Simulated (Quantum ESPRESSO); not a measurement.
```
CELL_PARAMETERS angstrom
      0.00000     4.13451     4.07281
      4.13451     0.00000     4.07281
      4.13451     4.13451     0.00000
ATOMIC_POSITIONS crystal
  Rb 0.75000 0.75000 0.75000
  Rb 0.25000 0.25000 0.25000
  Li 0.50000 0.50000 0.50000
  Al 0.00000 0.00000 0.00000
  F  0.77558 0.22442 0.22442
  F  0.22442 0.77558 0.77558
  F  0.22442 0.77558 0.22442
  F  0.77558 0.22442 0.77558
  F  0.22851 0.22851 0.77149
  F  0.77149 0.77149 0.22851
```
The cell was made here from a computed Materials Project entry: strained by -1 % along the cube axis and by +0.5 % across it, atoms relaxed (PBE without dispersion, pw.x of a modified build of Quantum ESPRESSO, symmetry kept). The parent is Rb2LiAlF6 in Fm-3m; whether this form has been observed was not checked. Stability against distortions was not tested.

A lattice sum over point charges, one formal value an element (Rb +1, Li +1, Al +3, F -1), with no Sternheimer factor, costs far less than a self-consistent run. Taken along the main axis of each site's self-consistent tensor, it gives:

| site | V along that axis, point charges (a.u.) |
|---|---|
| F1 (atoms 5, 6, 7, 8) | 0.118 |
| F2 (atoms 9, 10) | 0.120 |

How do the values of the PAW reconstruction of the field gradient on a scalar-relativistic PBE ground state (Quantum ESPRESSO, JTH datasets) compare?


```json
[
 {"site": "F1", "Vzz, PAW (a.u.)": "0.820", "PAW over point charges": "7.0"},
 {"site": "F2", "Vzz, PAW (a.u.)": "0.828", "PAW over point charges": "6.9"}
]
```
  Cores are frozen. Against all-electron runs on small test molecules, this scheme's |Vzz| missed by −6 to +4 % (−29 % in KF) on F.
